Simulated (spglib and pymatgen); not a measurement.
Here is the system:

```
CELL_PARAMETERS angstrom
     10.45547    -2.03411     0.00000
     10.45547     2.03411     0.00000
     -8.82389     0.00000    12.66321
ATOMIC_POSITIONS crystal
  Ho 0.23240 0.23240 0.32260
  Ho 0.76760 0.76760 0.67740
  Ho 0.88200 0.88200 0.16700
  Ho 0.11800 0.11800 0.83300
  Ga 0.88320 0.88320 0.94770
  Ga 0.11680 0.11680 0.05230
  Ga 0.99490 0.99490 0.40890
  Ga 0.00510 0.00510 0.59110
  Ga 0.38420 0.38420 0.79560
  Ga 0.61580 0.61580 0.20440
  Ga 0.70280 0.70280 0.00180
  Ga 0.29720 0.29720 0.99820
  Ga 0.79770 0.79770 0.49600
  Ga 0.20230 0.20230 0.50400
  Ga 0.37670 0.37670 0.30590
  Ga 0.62330 0.62330 0.69410
  Ga 0.39850 0.39850 0.50370
  Ga 0.60150 0.60150 0.49630
  Ga 0.75430 0.75430 0.20530
  Ga 0.24570 0.24570 0.79470
  Ga 0.93260 0.93260 0.70450
  Ga 0.06740 0.06740 0.29550
  Ga 0.50000 0.50000 0.00000
  Ga 0.54030 0.54030 0.87080
  Ga 0.45970 0.45970 0.12920
  Ni 0.49940 0.49940 0.31240
  Ni 0.50060 0.50060 0.68760
  Ni 0.02470 0.02470 0.10660
  Ni 0.97530 0.97530 0.89340
  Ni 0.34510 0.34510 0.61080
  Ni 0.65490 0.65490 0.38920
  Ni 0.86950 0.86950 0.39660
  Ni 0.13050 0.13050 0.60340
  Ni 0.24980 0.24980 0.11360
  Ni 0.75020 0.75020 0.88640
```

Question: What is the symmetry of this crystal? Give space group, standard cell and sites.

Answer: Monoclinic, point group 2/m, Pearson symbol mS70; the primitive cell holds 35 atoms. Sites, in one of the equivalent choices of origin:

Space group C2/m (No. 12); a = 20.911 Å, b = 4.068 Å, c = 15.434 Å, α = γ = 90.00°, β = 124.87°

| atom | site | symmetry | x | y | z |
|---|---|---|---|---|---|
| Ho | 4i | m | 0.2324 | 0.0000 | 0.3226 |
| Ho | 4i | m | 0.1180 | 0.0000 | 0.8330 |
| Ga | 4i | m | 0.1168 | 0.0000 | 0.0523 |
| Ga | 4i | m | 0.0051 | 0.0000 | 0.5911 |
| Ga | 4i | m | 0.1158 | 0.5000 | 0.2044 |
| Ga | 4i | m | 0.2028 | 0.5000 | 0.0018 |
| Ga | 4i | m | 0.2023 | 0.0000 | 0.5040 |
| Ga | 4i | m | 0.3767 | 0.0000 | 0.3059 |
| Ga | 4i | m | 0.3985 | 0.0000 | 0.5037 |
| Ga | 4i | m | 0.2543 | 0.5000 | 0.2053 |
| Ga | 4i | m | 0.0674 | 0.0000 | 0.2955 |
| Ga | 2b | 2/m | 0.0000 | 0.5000 | 0.0000 |
| Ga | 4i | m | 0.4597 | 0.0000 | 0.1292 |
| Ni | 4i | m | 0.4994 | 0.0000 | 0.3124 |
| Ni | 4i | m | 0.0247 | 0.0000 | 0.1066 |
| Ni | 4i | m | 0.3451 | 0.0000 | 0.6108 |
| Ni | 4i | m | 0.1305 | 0.0000 | 0.6034 |
| Ni | 4i | m | 0.2498 | 0.0000 | 0.1136 |

The structure is the DFT-relaxed one (GGA, GGA+U or r2SCAN) of Materials Project entry mp-581730. (spglib and pymatgen; tolerance 0.01 Å.)
